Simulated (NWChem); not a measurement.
Molecule: C₂H₂ClFOSi; SMILES O1C=C(F)[Si@@H]1Cl

```xyz
8

F     -1.3604    -2.1941    -0.0628
C     -0.3529    -1.3222    -0.0381
C      0.9443    -1.4635    -0.4278
O      1.6271    -0.2672    -0.1649
Si     0.1780     0.3491     0.5911
Cl    -0.5115     2.0828    -0.2812
H      1.5185    -2.2977    -0.8651
H      0.3630     0.6017     2.0501
```
Atoms are numbered in this order, from 1.

Results from NWChem. Medium grid unless said otherwise, to which SCAN and Minnesota functionals are sensitive. Structure relaxed at the PBE-D3(BJ)/def2-SVP level.

Order these by “highest occupied level (eV)”, lowest first: LC-BLYP (range parameter 0.33 per bohr)/def2-SVP; N12/def2-SVP; LC-wPBE (HJS exchange hole, range parameter 0.4 per bohr)/def2-SVP; MPW1K/def2-SVP; B3LYP/def2-SVP.

LC-wPBE (HJS exchange hole, range parameter 0.4 per bohr)/def2-SVP (-9.67), LC-BLYP (range parameter 0.33 per bohr)/def2-SVP (-9.10), MPW1K/def2-SVP (-8.01), B3LYP/def2-SVP (-6.65), N12/def2-SVP (-5.52)
